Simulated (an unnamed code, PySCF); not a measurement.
Process, species as SMILES: CCC=O → [CH2]C + [CH]=O (the C-C bond at the site shown breaks; other sites are not compared here)
Structures are relaxed separately at B3LYP-D3(BJ)/def2-TZVP in the unnamed code, one conformer each, not searched for the lowest.

Quantity: bond dissociation energy (0 K, with B3LYP-D3(BJ) harmonic zero-point energies from PySCF), in kJ/mol. Valence correlation only, unless marked. UHF or UKS for open shells. Spin-orbit coupling is left out. Non-relativistic. CBS marks a two-point X^-3 extrapolation of the correlation energy; Hartree-Fock from the larger set. The bracket is a focal-point correction in the basis named.

RI-MP2/CBS(aug-cc-pVTZ,aug-cc-pVQZ)+[CCSD(T)-MP2]/aug-cc-pVTZ (unnamed code) gives 344.4 kJ/mol.

Task: Another calculation gave 343.0 kJ/mol. Which level was it?
(A) SVWN5/def2-TZVPD (unnamed code)
(B) wB97M-V/def2-TZVPD (unnamed code)
(C) LC-wPBE/def2-TZVPD (unnamed code)
(D) HF/def2-TZVPD (PySCF)

Result: B, wB97M-V/def2-TZVPD (unnamed code). The others give 237.2 (HF), 400.9 (SVWN5), 327.9 (LC-wPBE) kJ/mol.
